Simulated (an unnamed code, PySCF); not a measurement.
Reaction (SMILES): COB(C)C [methoxy(dimethyl)borane] → C[B]OC + [CH3] (CH3) (the B-C bond at the site shown breaks; other sites are not compared here)
Geometries: B3LYP-D3(BJ)/def2-TZVP minima from the unnamed code, one conformer each, not searched for the lowest. Frequencies are from the unnamed code or PySCF.

Wanted: bond dissociation energy (0 K, with B3LYP-D3(BJ) harmonic zero-point energies), in kcal/mol. Cores are frozen in the correlated levels unless marked. Open shells are spin-unrestricted. No spin-orbit coupling. Non-relativistic. CBS(X,Y): correlation extrapolated as X^-3; Hartree-Fock from the larger set.

CCSD(T)/CBS(cc-pVTZ,cc-pVQZ) (unnamed code) gives 101.0 kcal/mol.

Question: Another calculation gave 90.8 kcal/mol. Which level was it?
A. BLYP/def2-TZVPD (unnamed code)
B. PBE-QIDH/def2-TZVPD (unnamed code)
C. wB97M-V/def2-TZVPD (unnamed code)
D. HSE06/def2-TZVPD (unnamed code)

Answer: A, BLYP/def2-TZVPD (unnamed code). The others give 96.7 (HSE06), 99.8 (PBE-QIDH), 102.9 (wB97M-V) kcal/mol.
